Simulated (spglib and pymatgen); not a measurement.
## Cu$_{6}$Sn$_{5}$ in C2/c

Space group C2/c (No. 15); a = 10.958 Å, b = 7.299 Å, c = 9.837 Å, α = γ = 90.00°, β = 98.76°

| atom | site | symmetry | x | y | z |
|---|---|---|---|---|---|
| Cu | 8f | 1 | 0.3982 | 0.0264 | 0.2955 |
| Cu | 8f | 1 | 0.1941 | 0.0052 | 0.3908 |
| Cu | 4a | -1 | 0.0000 | 0.0000 | 0.0000 |
| Cu | 4e | 2 | 0.0000 | 0.1618 | 0.7500 |
| Sn | 8f | 1 | 0.3919 | 0.1629 | 0.0290 |
| Sn | 8f | 1 | 0.2862 | 0.3442 | 0.3572 |
| Sn | 4e | 2 | 0.0000 | 0.1992 | 0.2500 |

Question: List all atoms of the conventional cell.

Answer: 44 atoms, in fractional coordinates:

```tsv
atom	x	y	z
Cu	0.1018	0.4736	0.7045
Cu	0.1018	0.5264	0.2045
Cu	0.3982	0.0264	0.2955
Cu	0.3982	0.9736	0.7955
Cu	0.6018	0.0264	0.2045
Cu	0.6018	0.9736	0.7045
Cu	0.8982	0.4736	0.7955
Cu	0.8982	0.5264	0.2955
Cu	0.1941	0.0052	0.3908
Cu	0.1941	0.9948	0.8908
Cu	0.3059	0.4948	0.6092
Cu	0.3059	0.5052	0.1092
Cu	0.6941	0.4948	0.8908
Cu	0.6941	0.5052	0.3908
Cu	0.8059	0.0052	0.1092
Cu	0.8059	0.9948	0.6092
Cu	0.0000	0.0000	0.0000
Cu	0.0000	0.0000	0.5000
Cu	0.5000	0.5000	0.0000
Cu	0.5000	0.5000	0.5000
Cu	0.0000	0.1618	0.7500
Cu	0.0000	0.8382	0.2500
Cu	0.5000	0.3382	0.2500
Cu	0.5000	0.6618	0.7500
Sn	0.1081	0.3371	0.9710
Sn	0.1081	0.6629	0.4710
Sn	0.3919	0.1629	0.0290
Sn	0.3919	0.8371	0.5290
Sn	0.6081	0.1629	0.4710
Sn	0.6081	0.8371	0.9710
Sn	0.8919	0.3371	0.5290
Sn	0.8919	0.6629	0.0290
Sn	0.2138	0.1558	0.6428
Sn	0.2138	0.8442	0.1428
Sn	0.2862	0.3442	0.3572
Sn	0.2862	0.6558	0.8572
Sn	0.7138	0.3442	0.1428
Sn	0.7138	0.6558	0.6428
Sn	0.7862	0.1558	0.8572
Sn	0.7862	0.8442	0.3572
Sn	0.0000	0.1992	0.2500
Sn	0.0000	0.8008	0.7500
Sn	0.5000	0.3008	0.7500
Sn	0.5000	0.6992	0.2500
```

Structure: Materials Project mp-1233, relaxed with DFT. Worked out with spglib and pymatgen to 0.01 Å.
